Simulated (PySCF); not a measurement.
Gas-phase reaction: 2 GeH3Cl + Cl2 ⇌ 2 GeCl2 + 3 H2

Method: PySCF energies (xtb for GFN2) plus ideal-gas RRHO corrections (1 bar). † marks an energy on the PBE0/def2-TZVP geometry and frequencies; other levels use their own. MP2 and CCSD(T) freeze the core. All species are closed-shell singlets. Ge: all electrons, no relativistic terms. MP2 isn't extrapolated to the basis-set limit. CCSD(T) isn't extrapolated to the basis-set limit.

```
level               ΔH°(298 K), kJ
------------------  --------------
CCSD(T)/def2-SVP†             -166
GFN2-xTB                      -323
HF/def2-TZVP†                 -164
MP2/def2-SVP†                 -167
PBE/def2-SVP                     …
PBE/def2-TZVP†                -222
PBE0/def2-SVP†                -176
LDA/def2-TZVP†                   …
ωB97M-V/def2-TZVP†               …
ωB97X-V/def2-TZVP†               …
```

**Question.** Fill in the missing entries.

**Answer.** 
- PBE/def2-SVP, ΔH°(298 K), kJ: -215
- LDA/def2-TZVP†, ΔH°(298 K), kJ: -150
- ωB97M-V/def2-TZVP†, ΔH°(298 K), kJ: -204
- ωB97X-V/def2-TZVP†, ΔH°(298 K), kJ: -167
